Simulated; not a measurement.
## Decaying states in the gap of Ba2ClF3

How good a tunnel barrier is Ba2ClF3, and along which direction does it leak most?

Program: an electronic-structure code. Level of theory: PBE DFT, plane waves, PAW files, in the first sound run; inputs show where later runs differ. Results are calculated unless marked as measured.

### 1. Starting point

It takes space group P-3m1 (No. 164, trigonal). Conventional cell: a = 4.498 Å, b = 4.498 Å, c = 7.501 Å, α = 90.00°, β = 90.00°, γ = 120.00°. Nearest to Ba lie 7 F at 2.61 to 3.00 Å and 3 Cl at 3.43 Å. Nearest to Cl lie 6 Ba at 3.43 Å. F has 6 F at 2.87 Å and 6 Ba at 3.00 Å nearest. Nearest to F lie 4 Ba at 2.61 to 2.74 Å. Farther neighbours and most contacts between anions are not listed.

### 2. Band edges

The energy window and the wavevectors of the next steps follow from the band edges, so these are searched first, off the mesh as well.

Contents of input.yaml:

```yaml
crystal:
  lattice:
    - [4.4976579259, 0.0, 0.0]
    - [-2.248828963, 3.8950860214, 0.0]
    - [0.0, 0.0, 7.500756]
  atoms:
    - { symbol: Ba, position: [0.6666666667, 0.3333333333, 0.201239] }
    - { symbol: Ba, position: [0.3333333333, 0.6666666667, 0.798761] }
    - { symbol: Cl, position: [0.0, 0.0, 0.5] }
    - { symbol: F, position: [0.0, 0.0, 0.0] }
    - { symbol: F, position: [0.6666666667, 0.3333333333, 0.835733] }
    - { symbol: F, position: [0.3333333333, 0.6666666667, 0.164267] }
kpoints:
  mp_grid: { grid: [6, 6, 3] }
  band_path: { path: [VBM, CBM], npoints: 30 }
scf:
  occupations: { method: fixed }
hamiltonian:
  xc: pbe
output:
  eigenvalues: true
```

On the command line:

```sh
$ dft run input.yaml --threads 2 --pin off --max-ram 4096MiB --backend cpu --events-out ev --progress --plain --runs-dir out
```

Numbers of over 12 decimals in the logs are rounded to 6 here.

The log of the run:

```text
Engine: dft, x86_64-unknown-linux-gnu
Pseudopotentials: kind: paw
Pseudopotential: Ba, paw, valence charge 10, recommended cutoff 420 eV (normal), Ba.paw
Pseudopotential: Cl, paw, valence charge 7, recommended cutoff 420 eV (normal), Cl.paw
Pseudopotential: F, paw, valence charge 7, recommended cutoff 420 eV (normal), F.paw
Functional definition: PBE
  parameter kappa = 0.804
  parameter beta = 0.066725
  exchange = pbe_x(kappa = kappa, mu = beta*pi^2/3)
  correlation = pbe_c(beta = beta)
Crystal: 6 atoms, lattice volume = 131.404 Å³
Basis set: ecut = 420 eV, 2575 PW (Γ)
Bands: 30, of which v1, the nominal top of the filled ones, is band 24 counted from 1 (23 counted from 0)
Symmetry: 12 space group operations
Space group: P-3m1 (ITA 164), of the structure as read, at distance tolerance 5.1e-5 Å
k-points: 17 of 108
Non-local potential: Ba, projectors of the file, l = 0: 3, l = 1: 2, l = 2: 2, l = 3: 2
Non-local potential: Cl, projectors of the file, l = 0: 2, l = 1: 2, l = 2: 2
Non-local potential: F, projectors of the file, l = 0: 2, l = 1: 2, l = 2: 1
PAW form: soft (Blöchl's): semilocal exchange-correlation on the pseudo side does not see the compensation charge
PAW one-centre angular grid: Ba, 194 points (default); XC on 64 Gauss nodes
PAW one-centre angular grid: Cl, 110 points (default); XC on 64 Gauss nodes
PAW one-centre angular grid: F, 110 points (default); XC on 64 Gauss nodes
Initial density: superposition of atomic densities (neutral atoms: chi_scale 0, normalization atom), corrected by the library's trained network
Initial wavefunctions: pseudopotential atomic-orbital guess
Functional: x = pbe(κ = 0.804, μ = 0.219515), c = pbe(β = 0.066725)
SCF iter   1: F=—  HF=-15416.517127 eV  |F-HF|=—  |Δ(HF+E_count)|=         —  Δρ=1.30e-3  dr2=2.87e-3  ethr=1.77e-3  ⟨swp⟩=5.1  Hψ=2188  notcnv=0  defer=48
preconditioner: auto → Resta (q_TF=auto, 2.307 Å⁻¹)  ε∞=3.3  [insulator: Δε(μ)=5.790 eV  Ē_g=14.092 eV  n_scr=22 (ndim 8)  ℏωp=21.5 eV  f_vac=0.049  ε∞_Penn≈3.3]
SCF iter   2: F=—  HF=-15416.518407 eV  |F-HF|=—  |Δ(HF+E_count)|=   1.28e-3  Δρ=1.09e-3  dr2=9.59e-4  ethr=5.97e-6  ⟨swp⟩=2.8  Hψ=1098  notcnv=0  defer=67
SCF iter   3: F=—  HF=-15416.518343 eV  |F-HF|=—  |Δ(HF+E_count)|=   6.43e-5  Δρ=3.47e-4  dr2=1.93e-4  ethr=2.00e-6  ⟨swp⟩=2.0  Hψ=837  notcnv=0  defer=67
SCF iter   4: F=—  HF=-15416.518494 eV  |F-HF|=—  |Δ(HF+E_count)|=   1.51e-4  Δρ=1.74e-4  dr2=4.75e-5  ethr=4.02e-7  ⟨swp⟩=2.0  Hψ=859  notcnv=0  defer=68
SCF iter   5: F=—  HF=-15416.518486 eV  |F-HF|=—  |Δ(HF+E_count)|=   7.97e-6  Δρ=6.85e-5  dr2=6.54e-6  ethr=9.90e-8  ⟨swp⟩=2.5  Hψ=749  notcnv=0  defer=34
SCF iter   6: F=—  HF=-15416.518486 eV  |F-HF|=—  |Δ(HF+E_count)|=   3.25e-7  Δρ=1.25e-5  dr2=2.78e-7  ethr=1.36e-8  ⟨swp⟩=2.0  Hψ=689  notcnv=0  defer=34
SCF iter   7: F=-15416.518486 eV  HF=-15416.518486 eV  |F-HF|=5.45e-9  |Δ(HF+E_count)|=   1.22e-7  Δρ=1.74e-6  dr2=5.61e-9  ethr=2.08e-10  ⟨swp⟩=10.9  Hψ=2780  notcnv=0
SCF 1 converged in 7 iterations: F = -15416.518486 eV  dr2 = 5.61e-9
  greatest PAW one-centre occupation: 0.955 electrons in one spin orbital (limit 2), on the Ba atom at site 1 (counted from 0), in its partial waves of l = 0
NSCF: frozen V_eff on 34 k-points
NSCF: frozen V_eff on 34 k-points
[...]
SCF converged after 7 iterations
Free energy (F): -15416.518486 eV
Harris-Foulkes:  -15416.518486 eV  (|F-HF|=5.45e-9)
Internal energy: -15416.518486 eV  (E = F + TS)
E sigma→0 (E₀):  -15416.518486 eV
Fermi energy:    3.912304 eV
--- Per-component energies (eV) ---
  E_band       = -186.200597
  E_kinetic    = 1119.052548
  E_local      = -3044.928383  (includes V_loc(G=0)·N_el)
  E_nonlocal   = 361.813746
  E_hartree    = 1174.165663
  E_xc         = -686.281149
  E_vxc        = -704.552982  (∫ρ·V_xc dr)
  E_paw        = -11711.863335  (= ΣΔE_a)
  E_vpaw       = -265.921181  (= ΣTr[D̂ρ^β])
  E_aug_tail   = 0.006283  (compensation charges beyond the density's cutoff)
  E_ewald      = -2628.483858
  E_smearing   = -0.000000  (= −TS)
  E_closure    = -0.000000  (closes the sum)
  Σ components = -15416.518486   (vs F -15416.518486, Δ=0.00e0)
--- Band table (eV; the first three rows and the last of 17) ---
  k-point 0: bands = [... 20 lower, 3.5183, 3.8838, 3.8838, 3.9123, 9.6770, 11.0831, 11.1582, 11.1582, ... 2 higher]
  k-point 1: bands = [... 20 lower, 3.6273, 3.6273, 3.8105, 3.8105, 10.1684, 11.3947, 11.5462, 11.5462, ... 2 higher]
  k-point 2: bands = [... 20 lower, 3.4944, 3.5940, 3.8304, 3.8608, 10.1213, 11.3458, 11.3471, 11.4254, ... 2 higher]
  k-point 16: bands = [... 20 lower, 3.4377, 3.5386, 3.6522, 3.6522, 11.1322, 11.5367, 11.7696, 11.7696, ... 2 higher]
```

It took 20 s on 2 threads of AMD EPYC 7R43, shared host; peak memory 0.44 GiB; 23 s of CPU time.

In the SCF lines HF is the Harris–Foulkes energy and dr2 the Hartree energy of the density residual, in eV; the loop may stop once dr2 is under the threshold and the program's other checks hold. Hψ counts applications of the Hamiltonian.

This step gave:

* free energy: -15416.5185 eV
* Fermi energy: 3.912 eV
* gap on the k-mesh: 5.765 eV
* gap on path: 5.765 eV, by band count; negative where bands overlap
* direct gap on path: 5.765 eV
* edge places on path: 0, 0 1/A along the path

Levels at VBM (eV): -2.18, -2.18, -1.75, -1.75, -1.69, -1.48, -0.97, -0.39, -0.39, -0.03, -0.03, 0.00, 5.76, 7.17, 7.25, 7.25.

The searched edges give 5.76 eV, as on the mesh.

### 3. Complex bands

This step: PBE DFT, plane waves, PAW files; complex bands by layer matching along the plane's normal.

The same crystal is laid in a cell whose first two vectors span the (001) plane (indices of the standard conventional cell, whose axes can be ordered otherwise than in the bulk input). At fixed energy and wavevector in the plane the solver finds all kz, real and complex. A few wavevectors are listed, (0, 0) and (0.5, 0) in units of the plane's reciprocal vectors; the slowest state needn't be among them.

Contents of input.yaml:

```yaml
crystal:
  lattice:
    - [4.4976579259, 0.0, 0.0]
    - [2.248828963, 3.8950860214, 0.0]
    - [0.0, 0.0, 7.500756]
  atoms:
    - { symbol: Ba, position: [0.6666666667, 0.6666666667, 0.201239] }
    - { symbol: Ba, position: [0.3333333333, 0.3333333333, 0.798761] }
    - { symbol: Cl, position: [0.0, 0.0, 0.5] }
    - { symbol: F, position: [0.0, 0.0, 0.0] }
    - { symbol: F, position: [0.6666666667, 0.6666666667, 0.835733] }
    - { symbol: F, position: [0.3333333333, 0.3333333333, 0.164267] }
kpoints:
  mp_grid: { grid: [6, 6, 3] }
scf:
  occupations: { method: fixed }
hamiltonian:
  xc: pbe
output:
  eigenvalues: true
  transmission:
    leads: [[0, 0]]
    kpoints: [[0.0, 0.0], [0.5, 0.0]]
    e_range: [-1.0, 6.76]
    de: 0.16
```

The log of the run:

```text
[...]
Crystal: 6 atoms, lattice volume = 131.404 Å³
Basis set: ecut = 420 eV, 2575 PW (Γ)
Bands: 30, of which v1, the nominal top of the filled ones, is band 24 counted from 1 (23 counted from 0)
Symmetry: 12 space group operations
[...]
k-points: 17 of 108
[...]
SCF iter   1: F=—  HF=-15416.517133 eV  |F-HF|=—  |Δ(HF+E_count)|=         —  Δρ=1.30e-3  dr2=2.85e-3  ethr=1.77e-3  ⟨swp⟩=5.1  Hψ=2189  notcnv=0  defer=49
[...]
SCF iter   7: F=-15416.518486 eV  HF=-15416.518486 eV  |F-HF|=2.41e-8  |Δ(HF+E_count)|=   1.27e-7  Δρ=6.14e-6  dr2=3.97e-8  ethr=2.08e-10  ⟨swp⟩=10.8  Hψ=2789  notcnv=0
SCF 1 converged in 7 iterations: F = -15416.518486 eV  dr2 = 3.97e-8
[...]
transmission: 11 of 22 steps passed
transmission: 22 of 22 steps passed
SCF converged after 7 iterations
Free energy (F): -15416.518486 eV
[...]
Internal energy: -15416.518486 eV  (E = F + TS)
E sigma→0 (E₀):  -15416.518486 eV
Fermi energy:    3.912296 eV
[...]
--- Band table (eV; the first three rows and the last of 17) ---
  k-point 0: bands = [... 20 lower, 3.5183, 3.8837, 3.8837, 3.9123, 9.6770, 11.0831, 11.1582, 11.1582, ... 2 higher]
  k-point 1: bands = [... 20 lower, 3.6273, 3.6273, 3.8105, 3.8105, 10.1684, 11.3947, 11.5462, 11.5462, ... 2 higher]
  k-point 2: bands = [... 20 lower, 3.4944, 3.5940, 3.8304, 3.8608, 10.1213, 11.3458, 11.3471, 11.4254, ... 2 higher]
  k-point 16: bands = [... 20 lower, 3.4377, 3.5386, 3.6522, 3.6522, 11.1322, 11.5367, 11.7695, 11.7695, ... 2 higher]
--- Transmission ---
  basis      : 151 plane waves across, 11 finite elements along
  points     : 2, as listed
  energies   : 49 from -1.000000 to 6.680000 eV about the Fermi level, 0.160000 eV apart; the leads are filled to 2.882369 eV, and channels, transmission and decay are at 2.840000 eV
  crystal 0  : Ba2F3Cl1, at the sites [0, 0], period 7.5008 Å: whole cells are its period
    offset         : up to 0.0000 Å between an atom of the period and one for which it stands
    channels       : 0.000000e0 a spin
    conductance    : none, the energies end too early or step too widely for 300 K: set another output.transmission.e_range or a lower de, or, where they end at an eighth of basis.ecutwfc, a higher one
    slowest decay  : 0.4369 /Å at (0.0000, 0.0000)
```

Wall time 50 s (2 threads); peak memory 0.56 GiB; 44 s of CPU time.

Numbers from this step:

| Quantity | Value |
| --- | --- |
| level to which the leads are filled | 2.882 eV from the Fermi level |
| decay constant at the filling level, zone centre | 0.4369 Å⁻¹ |
| decay constant at the filling level, slowest listed point | 0.4369 Å⁻¹ |

K parallel (0, 0); values up to 1.5 1/Å, a degenerate pair printed once or twice; energies at which all values exceed this have no row. Im kz of the slowest decaying states against energy, zero at the highest filled level on the SCF mesh:

```csv
energy (eV),decay 1 (Å⁻¹),decay 2 (Å⁻¹),decay 3 (Å⁻¹),decay 4 (Å⁻¹)
-1.000,0.128,0.416,0.501,0.585
-0.520,0.251,0.641,1.00,-
-0.040,0.682,1.00,-,-
0.440,0.274,0.662,0.703,1.03
0.920,0.359,0.714,0.891,1.01
1.560,0.415,0.717,0.901,0.904
2.040,0.434,0.691,0.737,0.880
2.520,0.440,0.672,0.742,0.852
3.000,0.434,0.653,0.741,0.818
3.480,0.417,0.632,0.734,0.780
3.960,0.390,0.608,0.723,0.737
4.440,0.350,0.580,0.688,0.708
4.920,0.293,0.546,0.633,0.689
5.560,0.155,0.489,0.547,0.656
6.040,0.431,0.468,0.624,1.19
6.520,0.0668,0.348,0.367,0.586
```

K parallel (0.5, 0); values up to 1.5 1/Å, a degenerate pair printed once or twice; energies at which all values exceed this have no row. Im kz of the slowest decaying states against energy, zero at the highest filled level on the SCF mesh:

```
energy (eV)  decay 1 (Å⁻¹)  decay 2 (Å⁻¹)  decay 3 (Å⁻¹)  decay 4 (Å⁻¹)
      -1.00          0.183          0.486          0.608          0.729
      -0.68          0.483          0.529          0.829          0.894
      -0.36          0.138          0.625          0.976           1.15
      -0.04          0.256          0.401          0.551          0.637
       0.28          0.395          0.450          0.652          0.769
       0.60          0.464          0.499          0.660          0.980
       0.92          0.509          0.539          0.663          0.949
       1.08          0.525          0.557          0.664          0.910
       1.40          0.551          0.589          0.663          0.868
       1.72          0.570          0.616          0.660          0.844
       2.04          0.582          0.641          0.655          0.825
       2.36          0.589          0.649          0.665          0.808
       2.68          0.592          0.642          0.687          0.792
       3.00          0.589          0.634          0.709          0.775
       3.32          0.582          0.626          0.732          0.757
       3.64          0.570          0.618          0.738          0.757
       3.96          0.553          0.609          0.717          0.788
       4.28          0.533          0.598          0.694          0.832
       4.60          0.508          0.584          0.669          0.882
       4.76          0.493          0.576          0.655          0.872
       5.08          0.461          0.557          0.626          0.880
       5.40          0.422          0.534          0.593          0.813
       5.72          0.373          0.505          0.556          0.752
       6.04          0.308          0.468          0.514          0.698
       6.36          0.211          0.417          0.465          0.646
       6.68          0.338          0.406          0.534          0.658
```

At the listed wavevectors the last open channel is at -0.04 eV and the next at +5.88 eV on the grid. At +2.84 eV, the grid energy nearest the filling level (the middle of the gap on the SCF mesh), the slowest state at the listed wavevectors decays with κ = 0.437 Å⁻¹, its amplitude falling by e over 2.3 Å. Through 1 nm of this crystal that state's transmission falls by exp(−2 × 0.437 Å⁻¹ × 10 Å) = 1.6e-4.

### 4. Decay over the two-dimensional zone

The listed points could miss the slowest state, so one energy near mid-gap is solved on a mesh of 16×16.

Changes to input.yaml since step 3:

```diff
@@ -20,6 +20,2 @@
   eigenvalues: true
-  transmission:
-    leads: [[0, 0]]
-    kpoints: [[0.0, 0.0], [0.5, 0.0]]
-    e_range: [-1.0, 6.76]
-    de: 0.16
+  transmission: { leads: [[0, 0]], kmesh: [16, 16], e_range: [2.88, 2.89], de: 0.05 }
```

The log of the run:

```text
[...]
Crystal: 6 atoms, lattice volume = 131.404 Å³
Basis set: ecut = 420 eV, 2575 PW (Γ)
Bands: 30, of which v1, the nominal top of the filled ones, is band 24 counted from 1 (23 counted from 0)
Symmetry: 12 space group operations
[...]
k-points: 17 of 108
[...]
SCF iter   1: F=—  HF=-15416.517133 eV  |F-HF|=—  |Δ(HF+E_count)|=         —  Δρ=1.30e-3  dr2=2.85e-3  ethr=1.77e-3  ⟨swp⟩=5.1  Hψ=2189  notcnv=0  defer=49
[...]
SCF iter   7: F=-15416.518486 eV  HF=-15416.518486 eV  |F-HF|=2.41e-8  |Δ(HF+E_count)|=   1.27e-7  Δρ=6.14e-6  dr2=3.97e-8  ethr=2.08e-10  ⟨swp⟩=10.8  Hψ=2789  notcnv=0
SCF 1 converged in 7 iterations: F = -15416.518486 eV  dr2 = 3.97e-8
[...]
transmission: 40 of 300 steps passed
transmission: 80 of 300 steps passed
[...]
transmission: 300 of 300 steps passed
SCF converged after 7 iterations
Free energy (F): -15416.518486 eV
[...]
Internal energy: -15416.518486 eV  (E = F + TS)
E sigma→0 (E₀):  -15416.518486 eV
Fermi energy:    3.912296 eV
[...]
--- Band table (eV; the first three rows and the last of 17) ---
  k-point 0: bands = [... 20 lower, 3.5183, 3.8837, 3.8837, 3.9123, 9.6770, 11.0831, 11.1582, 11.1582, ... 2 higher]
  k-point 1: bands = [... 20 lower, 3.6273, 3.6273, 3.8105, 3.8105, 10.1684, 11.3947, 11.5462, 11.5462, ... 2 higher]
  k-point 2: bands = [... 20 lower, 3.4944, 3.5940, 3.8304, 3.8608, 10.1213, 11.3458, 11.3471, 11.4254, ... 2 higher]
  k-point 16: bands = [... 20 lower, 3.4377, 3.5386, 3.6522, 3.6522, 11.1322, 11.5367, 11.7695, 11.7695, ... 2 higher]
--- Transmission ---
  basis      : 151 plane waves across, 10 finite elements along
  points     : 30, standing for a mesh of 16 x 16
  energies   : 1 from 2.880000 to 2.880000 eV about the Fermi level; the leads are filled to 2.882369 eV, and channels, transmission and decay are at 2.880000 eV
  crystal 0  : Ba2F3Cl1, at the sites [0, 0], period 7.5008 Å: whole cells are its period
[...]
channels       : 0.000000e0 a spin
    conductance    : none, crystal 0 has no channel at the energies, or these end too early or step too widely for 300 K: set another output.transmission.e_range or a lower de, or, where they end at an eighth of basis.ecutwfc, a higher one
    slowest decay  : 0.4362 /Å at (0.0000, 0.0000)
```

Run time: 50 s. Hardware: 2 threads; peak memory 0.64 GiB.

This step gave:

| Quantity | Value |
| --- | --- |
| least decay constant on the mesh | 0.4362 Å⁻¹ |

Slowest decay constant (1/Å; 0 where a channel is open) over k1 and k2. At 2.8800 eV from the Fermi level.

Ten even steps from '_' (0.436) to '@' (0.600):
```
@@@@%%%%%%%%@@@@@@@@@@@@@@@@@@@@
@@%%%%%%%%%%@@@@@@@@@@@@@@@@@@@@
@@%%%%%%%%@@@@@@@@@@@@@@@@@@@@@@
@@%%%%%%@@@@@@@@%%######%%@@@@@@
@@%%%%@@@@@@@@##**++++**##@@@@@@
@@@@@@@@@@@@##++--::--++##@@@@@@
@@@@@@@@@@##++::____::++##@@@@@@
@@@@@@@@%%**--______--**%%@@@@@@
@@@@@@@@##++::____::++##@@@@@@@@
@@@@@@@@##++--::--++##@@@@@@@@@@
@@@@@@@@##**++++**##@@@@@@@@%%%%
@@@@@@@@%%######%%@@@@@@@@%%%%%%
@@@@@@@@@@@@@@@@@@@@@@@@%%%%%%%%
@@@@@@@@@@@@@@@@@@@@@@%%%%%%%%%%
@@@@@@@@@@@@@@@@@@@@@@%%%%%%%%@@
@@@@@@@@@@@@@@@@@@@@@@@@@@@@@@@@
```
Columns: k1 (b1) from -0.5 to 0.438; rows upwards: k2 (b2) from -0.5 to 0.438.

The least value on the mesh is 0.436 Å⁻¹ at +2.88 eV. At that energy the listed points give about 0.436 Å⁻¹ by interpolation, so the mesh holds no clearly slower state.

### 5. Band edges at another level, cutoff 500 eV

This step: r2SCAN DFT, plane waves, PAW files.

The edges again with r2SCAN, at the same atoms. Against that run the cutoff is 500 eV against 420.

Contents of input.yaml:

```yaml
crystal:
  lattice:
    - [4.4976579259, 0.0, 0.0]
    - [-2.248828963, 3.8950860214, 0.0]
    - [0.0, 0.0, 7.500756]
  atoms:
    - { symbol: Ba, position: [0.6666666667, 0.3333333333, 0.201239] }
    - { symbol: Ba, position: [0.3333333333, 0.6666666667, 0.798761] }
    - { symbol: Cl, position: [0.0, 0.0, 0.5] }
    - { symbol: F, position: [0.0, 0.0, 0.0] }
    - { symbol: F, position: [0.6666666667, 0.3333333333, 0.835733] }
    - { symbol: F, position: [0.3333333333, 0.6666666667, 0.164267] }
kpoints:
  mp_grid: { grid: [6, 6, 3] }
  band_path: { path: [VBM, CBM], npoints: 30 }
scf:
  occupations: { method: fixed }
hamiltonian:
  xc: r2scan
output:
  eigenvalues: true
```

The log of the run:

```text
[...]
Crystal: 6 atoms, lattice volume = 131.404 Å³
Basis set: ecut = 500 eV, 3369 PW (Γ), exchange–correlation on 144×144×240 points (64 copies of the dense FFT grid, shifted against one another)
Bands: 30, of which v1, the nominal top of the filled ones, is band 24 counted from 1 (23 counted from 0)
Symmetry: 12 space group operations
[...]
k-points: 17 of 108
[...]
SCF iter   1: F=—  HF=-15456.043999 eV  |F-HF|=—  |Δ(HF+E_count)|=         —  Δρ=8.61e-3  dr2=1.09e-1  dr2_τ=9.74e-2  ethr=1.77e-3  ⟨swp⟩=5.1  Hψ=2191  notcnv=0  defer=47
[...]
SCF iter   8: F=-15456.158516 eV  HF=-15456.158516 eV  |F-HF|=3.66e-9  |Δ(HF+E_count)|=   4.03e-8  Δρ=2.78e-6  dr2=1.04e-8  dr2_τ=8.66e-10  ethr=2.08e-10  ⟨swp⟩=11.4  Hψ=2409  notcnv=0
SCF 1 converged in 8 iterations: F = -15456.158516 eV  dr2 = 1.04e-8
[...]
NSCF: frozen V_eff on 34 k-points
[...]
SCF converged after 8 iterations
Free energy (F): -15456.158516 eV
[...]
Internal energy: -15456.158516 eV  (E = F + TS)
E sigma→0 (E₀):  -15456.158516 eV
Fermi energy:    3.453233 eV
[...]
--- Band table (eV; the first three rows and the last of 17) ---
  k-point 0: bands = [... 20 lower, 3.0568, 3.4241, 3.4241, 3.4532, 9.8704, 11.3449, 11.3449, 11.3461, ... 2 higher]
  k-point 1: bands = [... 20 lower, 3.1614, 3.1614, 3.3543, 3.3543, 10.3221, 11.6868, 11.7454, 11.7454, ... 2 higher]
  k-point 2: bands = [... 20 lower, 3.0359, 3.1384, 3.3699, 3.4015, 10.3011, 11.5369, 11.5406, 11.6797, ... 2 higher]
  k-point 16: bands = [... 20 lower, 2.9888, 3.0733, 3.1677, 3.1677, 11.3565, 11.7804, 11.9416, 11.9416, ... 2 higher]
```

It took 37 s on 2 threads; peak memory 0.72 GiB.

Numbers from this step:

| Property | Result |
| --- | --- |
| free energy | -15456.1585 eV |
| Fermi energy | 3.453 eV |
| gap on the k-mesh | 6.417 eV |
| gap on path | 6.417 eV, by band count; negative where bands overlap |
| direct gap on path | 6.417 eV |

Levels at VBM (eV): -2.20, -2.20, -1.77, -1.77, -1.72, -1.51, -0.97, -0.40, -0.40, -0.03, -0.03, 0.00, 6.42, 7.89, 7.89, 7.89.

The searched edges give 6.42 eV, as on the mesh.

Between step 2 and this run (r2SCAN and cutoff 500 eV) the value for the gap on path moves from 5.76 eV to 6.42 eV. In the generalised Kohn-Sham scheme the meta-GGA's τ-dependent potential widens gaps.

(Continued in part 2 of 2.)

[Logs are printed without paths, hosts, clocks, repeated set-up lines and the standing remarks that a program may print on its own settings, such as how far it seeks lower states.]

[Hosts, paths, dates, database ids (printed as entryN), source tags and the programs' standing remarks are cut or masked in the printed files.]
